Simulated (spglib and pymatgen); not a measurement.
Sc6Te2Rh: a form to analyse

Sc6Te2Rh: hexagonal, a = 7.7875 Å, b = 7.7875 Å, c = 3.8024 Å, α = 90.00°, β = 90.00°, γ = 120.00°.

Give the spacings of the planes (120) and (1 -1 3) and the angle between them.

d(120) = 2.549 Å, d(1 -1 3) = 1.246 Å, angle between normals 92.0°; both lie in the zone [2 -1 -1].

Compute d for (010) and (-2 3 2) and their interplanar angle.

d(010) = 6.744 Å, d(-2 3 2) = 1.524 Å, angle between normals 63.1°; both lie in the zone [101].

Give the spacings of the planes (230) and (3 1 -1) and the angle between them.

d(230) = 1.547 Å, d(3 1 -1) = 1.678 Å, angle between normals 34.1°; both lie in the zone [-3 2 -7].

The structure is the DFT-relaxed one (GGA, GGA+U or r2SCAN) of Materials Project entry mp-31072. Worked out with spglib and pymatgen to 0.01 Å.
